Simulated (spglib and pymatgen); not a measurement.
**Eu(MgBi)$_{2}$ structure problem**

A powder of Eu(MgBi)2 is trigonal.

Simulated powder pattern, Ag Kα, λ = 0.560885 Å (kinematic, ideal powder, no thermal factors, no anomalous dispersion; the 18 strongest lines at most, above 1 %, up to 2θ = 30°):

```csv
2θ (°),I/Imax (%)
4.09,9.2
8.19,10
8.74,100
11.26,54
13.38,51
14.53,36
15.71,12
16.00,23
17.52,17
19.80,16
20.92,22
21.24,21
21.99,12
22.11,18
23.29,11
23.98,18
29.20,10
29.29,11
```

### Question
Assign Miller indices and find the cell.

### Answer
Centring P, a = 4.813 Å, b = 4.813 Å, c = 7.859 Å, α = 90.00°, β = 90.00°, γ = 120.00°. Lines: 4.09° (0001), 8.19° (0002), 8.74° (1 0 -1 1)+(0 1 -1 1), 11.26° (1 0 -1 2)+(0 1 -1 2), 13.38° (1 1 -2 0), 14.53° (0 1 -1 3)+(1 0 -1 3), 15.71° (1 1 -2 2), 16.00° (0 2 -2 1)+(2 0 -2 1), 17.52° (0 2 -2 2)+(2 0 -2 2), 19.80° (2 0 -2 3)+(0 2 -2 3), 20.92° (2 1 -3 1)+(1 2 -3 1), 21.24° (1 1 -2 4), 21.99° (1 0 -1 5)+(0 1 -1 5), 22.11° (2 1 -3 2)+(1 2 -3 2), 23.29° (3 0 -3 0), 23.98° (1 2 -3 3)+(2 1 -3 3), 29.20° (2 1 -3 5)+(1 2 -3 5), 29.29° (1 3 -4 2)+(3 1 -4 2). The structure behind the pattern has space group P-3m1 (No. 164); the lines alone need not fix it.

Structure: Materials Project mp-1006146, relaxed with DFT. Analysis: spglib and pymatgen, 0.01 Å.
